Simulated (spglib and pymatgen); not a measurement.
**K₃Ca(PO₄)₂ in C2/m**

Space group C2/m (No. 12); a = 10.1070 Å, b = 5.7646 Å, c = 7.5395 Å, α = 90.00°, β = 93.75°, γ = 90.00°

```tsv
atom	site	symmetry	x	y	z
K	2a	2/m	0.0000	0.0000	0.0000
K	4i	m	0.3321	0.0000	0.2998
Ca	2c	2/m	0.5000	0.5000	0.5000
P	4i	m	0.1585	0.5000	0.2499
O	4i	m	0.1381	0.5000	0.0435
O	4i	m	0.1887	0.0000	0.7051
O	8j	1	0.0958	0.2797	0.3277
```

**Question.** List all atoms of the conventional cell.

**Answer.** 28 atoms, in fractional coordinates:

```csv
atom,x,y,z
K,0.0000,0.0000,0.0000
K,0.5000,0.5000,0.0000
K,0.1679,0.5000,0.7002
K,0.3321,0.0000,0.2998
K,0.6679,0.0000,0.7002
K,0.8321,0.5000,0.2998
Ca,0.0000,0.0000,0.5000
Ca,0.5000,0.5000,0.5000
P,0.1585,0.5000,0.2500
P,0.3415,0.0000,0.7500
P,0.6585,0.0000,0.2500
P,0.8415,0.5000,0.7500
O,0.1381,0.5000,0.0435
O,0.3619,0.0000,0.9565
O,0.6381,0.0000,0.0435
O,0.8619,0.5000,0.9565
O,0.1887,0.0000,0.7051
O,0.3113,0.5000,0.2949
O,0.6887,0.5000,0.7051
O,0.8113,0.0000,0.2949
O,0.0958,0.2797,0.3277
O,0.0958,0.7203,0.3277
O,0.4042,0.2203,0.6723
O,0.4042,0.7797,0.6723
O,0.5958,0.2203,0.3277
O,0.5958,0.7797,0.3277
O,0.9042,0.2797,0.6723
O,0.9042,0.7203,0.6723
```

Coordinates from mp-1104232 of the Materials Project (computed, not measured). Worked out with spglib and pymatgen to 0.01 Å.
